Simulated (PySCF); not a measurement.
Gas-phase reaction: 2 NbF5 + 3 Cl2 + O2 ⇌ 2 NbOCl3 + 5 F2

Method: PySCF energies plus ideal-gas RRHO corrections (1 bar). † marks an energy on the PBE0/def2-TZVP geometry and frequencies; other levels use their own. CCSD(T) freezes the core. Open shells (unrestricted): O2 (multiplicity 3); the rest are closed-shell singlets. Nb: scalar-relativistic def2 core potential, no spin-orbit coupling. CCSD(T) isn't extrapolated to the basis-set limit. Warning, large T1 diagnostic: NbF5, NbOCl3 (CCSD(T)/def2-TZVPP†).

BLYP/def2-TZVP† gives ΔH°(298 K) = 1924 kJ.

Problem. What do PBE0/def2-TZVP, ωB97X-V/def2-TZVP†, CCSD(T)/def2-TZVPP† give?

Solution. PBE0/def2-TZVP: 1968 kJ; ωB97X-V/def2-TZVP†: 1999 kJ; CCSD(T)/def2-TZVPP†: 1903 kJ. For scale, ΔH°(298 K) is 1924 kJ at this level, 1987 kJ at ωB97M-V/def2-TZVP†, and runs from 1473 to 2224 kJ over the 18 levels computed.
